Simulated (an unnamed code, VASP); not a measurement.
## Ta3S2N2: VASP beside the unnamed code

One calculation is typed for both programs; each brings its own data sets. How far apart do they land? Of the first pair: The structure shown is the start of the unnamed-code relaxation below; VASP solves that cell, so the two are compared at the walk's first step.

Program: the unnamed code. Level of theory: plane waves, with VASP 6.6.1 beside it; LDA. Results are calculated unless marked as measured.

## Step 1: The starting structure

The cell holds 7 atoms: 2 S, 3 Ta and 2 N. Cell: a = 3.120 Å, b = 3.120 Å, c = 22.800 Å, α = 90.0°, β = 90.0°, γ = 120.0°. It derives from Ta3N2. Kind MXene sheet; termination S; lattice typed, then relaxed in the plane. Vacuum lies along c.

## Step 2: unnamed code: relaxation, LDA

The unnamed code runs on its default PAW (the set named soft_2) files.

The two programs are compared at the cell with which this relaxation starts, whose forces are those of its first step.

Input file input.yaml:

```yaml
crystal:
  lattice:
    - [3.12, 0.0, 0.0]
    - [-1.56, 2.7019992598, 0.0]
    - [0.0, 0.0, 22.8]
  atoms:
    - { symbol: S, position: [0.666666667, 0.333333333, 0.671052632] }
    - { symbol: Ta, position: [0.333333333, 0.666666667, 0.605263158], spin: -0.6 }
    - { symbol: "N", position: [0.0, 0.0, 0.552631579] }
    - { symbol: Ta, position: [0.666666667, 0.333333333, 0.5], spin: -0.6 }
    - { symbol: "N", position: [0.333333333, 0.666666667, 0.447368421] }
    - { symbol: Ta, position: [0.0, 0.0, 0.394736842], spin: -0.6 }
    - { symbol: S, position: [0.666666667, 0.333333333, 0.328947368] }
magnetization:
  spin_polarized: true
kpoints:
  mp_grid: { grid: [12, 12, 1] }
scf:
  occupations: { method: fermi_dirac, width: 0.05 }
  n_extra_bands: 8
hamiltonian:
  xc: lda
  pseudopotentials: { kind: paw }
output:
  forces: true
  write_potential: true
  volumetric_format: []
relax:
  f_tol: 0.03
  max_steps: 45
  cell: { fix: [c, alpha, beta] }
```

Started as:

```sh
$ dft run input.yaml --threads 4 --pin off --max-ram 12288MiB --backend cpu --events-out ev --progress --plain --runs-dir out
```

Numbers of over 12 decimals in the logs are rounded to 6 here.

Log:

```text
scf.n_extra_bands = 8 over 31 filled bands (N_el = 61.0): the run solves 39 bands
Engine: dft, aarch64-unknown-linux-gnu
Pseudopotentials: kind: paw
Pseudopotential: S, paw, valence charge 6, recommended cutoff 420 eV (normal), S.paw
Pseudopotential: Ta, paw, valence charge 13, recommended cutoff 420 eV (normal), Ta.paw
Pseudopotential: N, paw, valence charge 5, recommended cutoff 420 eV (normal), N.paw
Functional definition: SPW92
  exchange = slater_x
  correlation = pw_c
Crystal: 7 atoms, lattice volume = 192.209 Å³
Basis set: ecut = 420 eV, 3713 PW (Γ)
Bands: 39, of which v1, the nominal top of the filled ones, is band 31 counted from 1 (30 counted from 0)
Symmetry: 12 space group operations
Space group: P-3m1 (ITA 164), of the structure as read, at distance tolerance 5.8e-5 Å
Magnetic group: BNS 164.85 (UNI 1315), of the structure as read, at distance tolerance 5.8e-5 Å
k-points: 19 of 144
Non-local potential: S, projectors of the file, l = 0: 2, l = 1: 2, l = 2: 2
Non-local potential: Ta, projectors of the file, l = 0: 3, l = 1: 2, l = 2: 2, l = 3: 1
Non-local potential: N, projectors of the file, l = 0: 2, l = 1: 2, l = 2: 1
PAW form: soft (Blöchl's): semilocal exchange-correlation on the pseudo side does not see the compensation charge
PAW frozen core: S, regenerated for the run's functional, and the local potential with it (the file was generated under x = pbe(κ = 0.804, μ = 0.219515), c = pbe(β = 0.066725))
PAW frozen core: Ta, regenerated for the run's functional, and the local potential with it (the file was generated under x = pbe(κ = 0.804, μ = 0.219515), c = pbe(β = 0.066725))
PAW frozen core: N, regenerated for the run's functional, and the local potential with it (the file was generated under x = pbe(κ = 0.804, μ = 0.219515), c = pbe(β = 0.066725))
PAW one-centre angular grid: S, 110 points (default); XC on 64 Gauss nodes
PAW one-centre angular grid: Ta, 590 points (default); XC on 64 Gauss nodes
PAW one-centre angular grid: N, 110 points (default); XC on 64 Gauss nodes
Initial density: superposition of atomic densities (neutral atoms: chi_scale 0, normalization atom)
Starting moments: Σ|m| = 1.8 μB on 3 of 7 sites
Initial wavefunctions: pseudopotential atomic-orbital guess
Functional: x = slater, c = lda
SCF iter   1: F=—  HF=-31546.062863 eV  |F-HF|=—  |Δ(HF+E_count)|=         —  Δρ=4.05e-2 (↑3.78e-2 ↓4.05e-2)  dr2=1.53e1  dr2_m=9.59e-2  M=-0.445 μB ∫|m|=0.545 μB  β_m=0.30  ethr=3.10e-3  ⟨swp⟩=10.7  Hψ=8421  notcnv=0
Mixer restart at iter 1: flushing history
preconditioner: auto → LDOS  [metal: Δε(μ)=0.025 eV  Ē_g=10.657 eV  σ=0.050 eV  W_gap=0.12  n_scr=16 (ndim 8)  ℏωp=16.3 eV  f_vac=0.514  D(μ)=2.16/eV (n_scr^D=10)]
spin=Collinear: LDOS preconditioning applied to the charge; magnetization (m = ρ↑ − ρ↓) channel mixes plain (no charge-response kernel on spin).
SCF iter   2: F=—  HF=-31543.029023 eV  |F-HF|=—  |Δ(HF+E_count)|=    3.03e0  Δρ=2.18e-2 (↑1.91e-2 ↓2.18e-2)  dr2=3.94e0  dr2_m=5.30e-2  M=-0.382 μB ∫|m|=0.468 μB  β_m=0.45  ethr=3.10e-3  ⟨swp⟩=3.7  Hψ=2983  notcnv=0  defer=64
SCF iter   3: F=—  HF=-31542.048766 eV  |F-HF|=—  |Δ(HF+E_count)|=   9.80e-1  Δρ=6.35e-3 (↑5.01e-3 ↓6.35e-3)  dr2=1.47e-1  dr2_m=1.11e-2  M=-0.257 μB ∫|m|=0.305 μB  β_m=0.61  ethr=3.10e-3  ⟨swp⟩=3.3  Hψ=2942  notcnv=0  defer=53
SCF iter   4: F=—  HF=-31542.072088 eV  |F-HF|=—  |Δ(HF+E_count)|=         —  Δρ=2.36e-3 (↑1.52e-3 ↓2.36e-3)  dr2=8.17e-3  dr2_m=4.81e-3  M=-0.029 μB ∫|m|=0.060 μB  β_m=0.61  ethr=2.41e-4  ⟨swp⟩=2.9  Hψ=2604  notcnv=0  defer=52
SCF iter   5: F=—  HF=-31542.071598 eV  |F-HF|=—  |Δ(HF+E_count)|=   4.91e-4  Δρ=7.27e-4 (↑7.27e-4 ↓7.10e-4)  dr2=5.07e-4  dr2_m=7.14e-4  M=-0.012 μB ∫|m|=0.025 μB  β_m=0.79  ethr=1.34e-5  ⟨swp⟩=2.8  Hψ=2947  notcnv=0  defer=52
SCF iter   6: F=—  HF=-31542.071817 eV  |F-HF|=—  |Δ(HF+E_count)|=   2.19e-4  Δρ=1.91e-4 (↑1.29e-4 ↓1.91e-4)  dr2=1.28e-4  dr2_m=2.97e-5  M=-0.002 μB ∫|m|=0.006 μB  β_m=0.74  ethr=8.31e-7  ⟨swp⟩=2.8  Hψ=2934  notcnv=0  defer=52
SCF iter   7: F=—  HF=-31542.071788 eV  |F-HF|=—  |Δ(HF+E_count)|=   2.92e-5  Δρ=5.09e-5 (↑4.75e-5 ↓5.09e-5)  dr2=6.45e-6  dr2_m=2.77e-6  M=-0.000 μB ∫|m|=0.002 μB  β_m=0.87  ethr=2.09e-7  ⟨swp⟩=2.7  Hψ=2525  notcnv=0  defer=52
SCF iter   8: F=—  HF=-31542.071788 eV  |F-HF|=—  |Δ(HF+E_count)|=   1.20e-7  Δρ=1.24e-5 (↑7.72e-6 ↓1.24e-5)  dr2=4.85e-7  dr2_m=6.87e-8  M=0.000 μB ∫|m|=0.000 μB  β_m=0.80  ethr=1.06e-8  ⟨swp⟩=2.8  Hψ=2899  notcnv=0  defer=52
SCF iter   9: F=—  HF=-31542.071788 eV  |F-HF|=—  |Δ(HF+E_count)|=   1.14e-7  Δρ=3.43e-6 (↑2.89e-6 ↓3.43e-6)  dr2=2.48e-8  dr2_m=1.03e-8  M=0.000 μB ∫|m|=0.000 μB  β_m=0.90  ethr=7.95e-10  ⟨swp⟩=3.1  Hψ=3160  notcnv=0  defer=52
[...]
spin=Collinear: LDOS preconditioning applied to the charge; magnetization (m = ρ↑ − ρ↓) channel mixes plain (no charge-response kernel on spin).
SCF iter   2: F=—  HF=-31542.440866 eV  |F-HF|=—  |Δ(HF+E_count)|=   1.05e-4  Δρ=1.08e-6 (↑1.06e-6 ↓1.08e-6)  dr2=2.86e-9  dr2_m=3.02e-12  M=0.000 μB ∫|m|=0.000 μB  β_m=0.45  ethr=1.01e-11  ⟨swp⟩=4.6  Hψ=4942  notcnv=0
SCF iter   3: F=—  HF=-31542.440867 eV  |F-HF|=—  |Δ(HF+E_count)|=   1.09e-6  Δρ=7.47e-7 (↑7.42e-7 ↓7.47e-7)  dr2=4.33e-10  dr2_m=1.84e-12  M=0.000 μB ∫|m|=0.000 μB  β_m=0.71  ethr=4.70e-12  ⟨swp⟩=2.2  Hψ=2072  notcnv=0
SCF iter   4: F=-31542.440869 eV  HF=-31542.440869 eV  |F-HF|=9.31e-9  |Δ(HF+E_count)|=   2.17e-6  Δρ=7.46e-8 (↑7.46e-8 ↓7.27e-8)  dr2=3.19e-11  dr2_m=5.01e-14  M=0.000 μB ∫|m|=0.000 μB  ethr=1.00e-12  ⟨swp⟩=9.3  Hψ=10825  notcnv=0
the starting moments were not kept: the SCF closed with an absolute magnetisation of 3.7e-7 μB, where they sum to 1.8 μB in size (3 sites). That is at most 0.1 of that sum. Measured as dr2_m measures the in/out step, that magnetisation stands 8.1e-15 eV from none, at or under the dr2_threshold of 7.0e-11 eV: it is no larger than a step whose dr2_m would equal this threshold.
SCF 7 converged in 4 iterations: F = -31542.440869 eV  dr2 = 3.19e-11
relax step   7: F+E_penalty+E_count = -31542.44086884 eV  Δ(F+E_penalty+E_count) = -1.476e-4 eV  max|allowed force component| = 8.610e-3 eV/Å  Δτ_max = 0.0000 Å  P = +0.002 GPa  Ω = 199.396 Å³  fix = [c, alpha, beta]  reactions: c -0.023 GPa  stress off target by 1.49e-2 GPa on what of the cell is left free  SCF on the basis re-selected at this cell (its energy is not comparable with the rows above)  (4 SCF iters)
basis re-selected at this cell: Δ(F+E_penalty+E_count) = -1.476e-4 eV, ΔP = +0.000 GPa vs the last step (what re-selecting the basis moved, of the pressure what is left beyond the Pulay correction that the steps carried, after the strain that the cell walked since its last selection, with what the two solves' SCF thresholds leave and, on support functions, any second-order correction that the steps lacked; it is no m [...]
WARN: The output density's exchange-correlation potential varies sharply where the density is thin. Do not read a vacuum level from v_tot or v_xc, or from such a field of the output density. On a cell that repeats whose density bears no net charge and no dipole along the vacuum's axis use v_es (v_loc + v_h of the components); under efield.dipole_correction with no amplitude use v_es + v_field, which holds any externa [...]
SCF converged after 4 iterations
Magnetization: 0.0000 μB (30.5000 up, 30.5000 down)
Absolute magnetization: 0.0000 μB (∫|ρ↑−ρ↓|, with the PAW one-centre terms)
Spin contamination: 0.0000 ħ² per cell (⟨S²⟩ above its minimum at these occupations)
Per-site moments (μB) at R_I (Å): [(-2.9822396351684964e-8, 1.002444), (4.84974128350121e-8, 0.905093), (-2.6770309215310574e-8, 0.901518), (-2.7597346621726317e-9, 0.901518), (-2.677030935813326e-8, 0.901518), (4.849741275622923e-8, 0.905093), (-2.98223965836897e-8, 1.002444)]
Free energy (F): -31542.440869 eV
Harris-Foulkes:  -31542.440869 eV  (|F-HF|=9.31e-9)
Internal energy: -31542.420745 eV  (E = F + TS)
E sigma→0 (E₀):  -31542.430807 eV
Entropy (-TS):   -0.020124 eV (-2.875 meV/atom)
Fermi energy:    4.849016 eV
--- Per-component energies (eV) ---
  E_band       = -1016.395564
  E_kinetic    = 1589.329450
  E_local      = -59784.890834  (includes V_loc(G=0)·N_el)
  E_nonlocal   = 214.589213
  E_hartree    = 29160.031298
  E_xc         = -968.181021
  E_vxc        = -947.663109  (∫ρ·V_xc dr)
  E_paw        = -25822.252806  (= ΣΔE_a)
  E_vpaw       = -407.824305  (= ΣTr[D̂ρ^β])
  E_aug_tail   = 0.000625  (compensation charges beyond the density's cutoff)
  E_ewald      = 24067.710139
  E_core_change = 1.243192  (= ΣΔE_core)
  E_smearing   = -0.020124  (= −TS)
  E_closure    = 0.000000  (closes the sum)
  Σ components = -31542.440869   (vs F -31542.440869, Δ=0.00e0)
--- Forces (eV/Å), atoms counted from 1 ---
  atom   1  S      0.00000000    -0.00000000    -0.00101272
  atom   2  Ta     0.00000000    -0.00000000    -0.00861003
  atom   3  N     -0.00000000     0.00000000     0.00780126
  atom   4  Ta     0.00000000     0.00000000     0.00000000
  atom   5  N      0.00000000    -0.00000000    -0.00780126
  atom   6  Ta    -0.00000000     0.00000000     0.00861003
  atom   7  S     -0.00000000     0.00000000     0.00101272
  max |Σ_I F_I| component: 1.73e-18 eV/Å
--- Stress (GPa, compression-positive) ---
        0.014882      -0.000000       0.000000
        0.000000       0.014882      -0.000000
        0.000000      -0.000000      -0.022513
  P = ⅓ Tr σ = 0.0024 GPa (0.024 kbar)
--- Band table (eV; the first three rows and the last of 38) ---
  k-point 0 ↑: bands = [... 27 lower, 3.2977, 3.5343, 3.5343, 3.8304, 4.5362, 4.8349, 4.8349, 5.7144, ... 4 higher]
  k-point 1 ↑: bands = [... 27 lower, 2.7766, 3.3625, 3.9779, 4.1714, 4.6117, 5.0433, 5.0530, 6.0694, ... 4 higher]
  k-point 2 ↑: bands = [... 27 lower, 2.6047, 2.7009, 4.2198, 4.3774, 4.6401, 5.7003, 5.7913, 6.2066, ... 4 higher]
  k-point 18 ↓: bands = [... 27 lower, 0.9710, 4.3055, 4.6592, 4.6592, 5.8934, 6.4350, 6.4350, 7.6646, ... 4 higher]
--- Relaxed structure (5 steps of the walk, 5 accepted, 2 SCFs on fresh bases) ---
  F+E_penalty+E_count = -31542.44086884 eV   max|allowed force component| = 8.610e-3 eV/Å   (the final SCF, on the basis selected at the relaxed cell)
  cell:  # Å, volume = 199.3961 Å³
    - [3.177793, 0.0, 0]
    - [-1.588896, 2.752049, 0]
    - [0, 0, 22.8]
  atoms:
    - { symbol: S, position: [0.666667, 0.333333, 0.674763] }
    - { symbol: Ta, position: [0.333333, 0.666667, 0.604867] }
    - { symbol: N, position: [1.1788738610573967e-17, -2.9077269684870345e-17, 0.552086] }
    - { symbol: Ta, position: [0.666667, 0.333333, 0.5] }
    - { symbol: N, position: [0.333333, 0.666667, 0.447914] }
    - { symbol: Ta, position: [1.2298113740874622e-17, -2.9077269684870345e-17, 0.395133] }
    - { symbol: S, position: [0.666667, 0.333333, 0.325237] }
```

The job ended after 33 s (4 threads of Arm Neoverse V2, shared host; peak memory 0.71 GiB).

In the SCF lines HF is the Harris–Foulkes energy and dr2 the Hartree energy of the density residual, in eV; the loop may stop once dr2 is under the threshold and the program's other checks hold. Hψ counts applications of the Hamiltonian.

(Part 1 of 2 ends here.)

[Lines on the potential files, build, host, timing and source positions are cut from VASP's logs without a mark.]

[Logs are printed without paths, hosts, clocks, repeated set-up lines and the standing remarks that a program may print on its own settings, such as how far it seeks lower states.]

[Hosts, paths, dates, database ids (printed as entryN), source tags and the programs' standing remarks are cut or masked in the printed files.]

[VASP runs that did not converge can be left out without a line of their own.]
